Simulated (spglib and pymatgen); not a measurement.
PrNiGe: one structure

```
CELL_PARAMETERS angstrom
      7.27935     0.00000     0.00000
      0.00000     4.35000     0.00000
      0.00000     0.00000     7.45293
ATOMIC_POSITIONS crystal
  Pr 0.98730 0.25000 0.69416
  Pr 0.01270 0.75000 0.30584
  Pr 0.51270 0.75000 0.19416
  Pr 0.48730 0.25000 0.80584
  Ni 0.14925 0.25000 0.07273
  Ni 0.85075 0.75000 0.92727
  Ni 0.35075 0.75000 0.57273
  Ni 0.64925 0.25000 0.42727
  Ge 0.30127 0.25000 0.40328
  Ge 0.69873 0.75000 0.59672
  Ge 0.19873 0.75000 0.90328
  Ge 0.80127 0.25000 0.09672
```

Q: Write the same structure as an XYZ file.

A: 
```xyz
12
Lattice="7.2793 0.0000 0.0000 0.0000 4.3500 0.0000 0.0000 0.0000 7.4529" Properties=species:S:1:pos:R:3 pbc="T T T"
Pr     7.1869     1.0875     5.1735
Pr     0.0924     3.2625     2.2794
Pr     3.7321     3.2625     1.4471
Pr     3.5472     1.0875     6.0059
Ni     1.0864     1.0875     0.5421
Ni     6.1929     3.2625     6.9109
Ni     2.5532     3.2625     4.2685
Ni     4.7261     1.0875     3.1844
Ge     2.1930     1.0875     3.0056
Ge     5.0863     3.2625     4.4473
Ge     1.4466     3.2625     6.7321
Ge     5.8327     1.0875     0.7208
```

Structure: Materials Project mp-1103115, relaxed with DFT. Worked out with spglib and pymatgen to 0.01 Å.
